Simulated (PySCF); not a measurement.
Gas-phase reaction: GaNH₂ + 6 H + GaCl₂NH₂ ⇌ 2 GaH₂Cl + 2 NH₃

Computed with PySCF and rigid-rotor harmonic-oscillator thermochemistry at 1 bar. † marks an energy on the PBE0/def2-TZVP geometry and frequencies; other levels use their own. Open shells (unrestricted): H (multiplicity 2); the rest are closed-shell singlets. Ga: all electrons, no relativistic terms. GaNH₂, GaCl₂NH₂, GaH₂Cl: computed as isolated molecules; such fragments, hydroxides, amides, oligomers or adducts are transient or little studied in the gas. Warning, point group unlike the PBE0 one: GaCl₂NH₂ (PBE/def2-SVP).

PBE/def2-SVP gives ΔH°(298 K) = -1205 kJ.

Q: What do M06-2X/def2-TZVP†, r2SCAN/def2-TZVP†, PBE0/def2-QZVP† give?

A: M06-2X/def2-TZVP†: -1236 kJ; r2SCAN/def2-TZVP†: -1268 kJ; PBE0/def2-QZVP†: -1253 kJ. For scale, ΔH°(298 K) is -1205 kJ at this level, -1277 kJ at ωB97M-V/def2-TZVP†, and runs from -1467 to -991 kJ over the 20 levels computed († marks an energy on the PBE0/def2-TZVP geometry).
